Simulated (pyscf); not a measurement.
Thermochemistry of product channels of `[CH2]=[CH2]` on the singlet surface, in eV, from ωB97M-D3(BJ)/def2-TZVP energies (ideal gas, 1 atm, RRHO with modes under 100 cm⁻¹ raised to 100, one conformer, R ln 2 for rigid chiral ones). Single points on ωB97X-D3(BJ)/def2-SVP structures (PySCF, gas phase).

| products | ΔE | ΔH(298 K) | ΔG(298 K) | ΔG(1200 K) |
|---|---|---|---|---|
| `[CH][CH3]` [singlet] | +3.23 | +3.13 | +3.06 | +2.81 |
| `[CH]#[CH]` + `[H][H]` | ? | +1.93 | +1.58 | ? |
| `[C]=[CH2]` [singlet] + `[H][H]` | +4.01 | +3.64 | +3.22 | +1.81 |

**Question.** Some entries are withheld; supply them.

**Answer.** 
- `[CH]#[CH]` + `[H][H]`, ΔE: +2.22
- `[CH]#[CH]` + `[H][H]`, ΔG(1200 K): +0.39

These are energies of the channels, which say nothing of barriers. A restricted singlet here is unstable towards spin polarisation, as is usual where a triplet lies low; its energy is less safe.
